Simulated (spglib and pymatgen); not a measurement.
Space group I4₁md (No. 109); a = b = 4.130 Å, c = 14.357 Å, α = β = γ = 90.00°

| atom | site | symmetry | x | y | z |
|---|---|---|---|---|---|
| Gd | 4a | 2mm. | 0.0000 | 0.0000 | 0.2496 |
| Si | 4a | 2mm. | 0.0000 | 0.0000 | 0.6688 |
| Pt | 4a | 2mm. | 0.0000 | 0.0000 | 0.8356 |

List all atoms of the conventional cell.

12 atoms, in fractional coordinates:

```json
[
 {"atom": "Gd", "x": "0.0000", "y": "0.0000", "z": "0.2496"},
 {"atom": "Gd", "x": "0.0000", "y": "0.5000", "z": "0.4996"},
 {"atom": "Gd", "x": "0.5000", "y": "0.0000", "z": "0.9996"},
 {"atom": "Gd", "x": "0.5000", "y": "0.5000", "z": "0.7496"},
 {"atom": "Si", "x": "0.0000", "y": "0.0000", "z": "0.6688"},
 {"atom": "Si", "x": "0.0000", "y": "0.5000", "z": "0.9188"},
 {"atom": "Si", "x": "0.5000", "y": "0.0000", "z": "0.4188"},
 {"atom": "Si", "x": "0.5000", "y": "0.5000", "z": "0.1688"},
 {"atom": "Pt", "x": "0.0000", "y": "0.0000", "z": "0.8356"},
 {"atom": "Pt", "x": "0.0000", "y": "0.5000", "z": "0.0856"},
 {"atom": "Pt", "x": "0.5000", "y": "0.0000", "z": "0.5856"},
 {"atom": "Pt", "x": "0.5000", "y": "0.5000", "z": "0.3356"}
]
```

Structure: Materials Project mp-1071675, relaxed with DFT. By spglib and pymatgen, symprec 0.01 Å.
